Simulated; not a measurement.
## What each level gives and costs: K2Te2Pt (P1, 5 atoms in the cell)

```xyz
5
Lattice="-1.9941 3.9655 5.1628 1.9941 -3.9655 5.1628 1.9941 3.9655 -5.1628" Properties=species:S:1:pos:R:3 pbc="T T T"
K      1.9837     0.0514     3.0308
K     -0.0022     3.9099     2.1517
Te     0.0616     2.2250     5.1466
Te     1.9649     1.7837    -0.0542
Pt    -0.0196    -0.0390     0.0507
```

Program: an electronic-structure code, default PAW files made with PBE; each row names its functional.

Base settings: basis.ecutwfc = 420 eV; kpoints.mp_grid.grid = 2 3 3; kpoints.mp_grid.shift = 0.5 0.5 0.5; hamiltonian.xc = pbe0; hamiltonian.pseudopotentials = {kind: paw} (the program's default PAW files); scf.occupations.method = fixed.

Differences are taken from PBE0, a reference of convenience: it is no measurement, and no ranking of the functionals follows.

Core times come from one kind of shared machine and are given to one figure; runs under 30 s give none.

The starting cell comes from a database of computed structures (which also holds hypothetical and non-ambient phases and stackings), without a prior relaxation at this level. Its atoms were displaced at random from the sites of space group no. 71. Spin-orbit coupling is off. In the base run, forces exceed 1 eV/Å. The program's pressure includes its estimate of the finite-basis (Pulay) stress. Another mesh or the band path of this cell gives a smaller gap, so this value is not converged in the mesh.

```tsv
level	gap on the mesh less reference (eV)	pressure less reference (GPa)	largest difference in the force on any atom (eV/Å)	core time / reference (rough)
PBEsol	-1.441	-0.95	0.127	–
HSE06	-0.655	0.00	0.018	1.0
PBE0	0.000	0.00	0.000	1
```

Keys are those of the program.
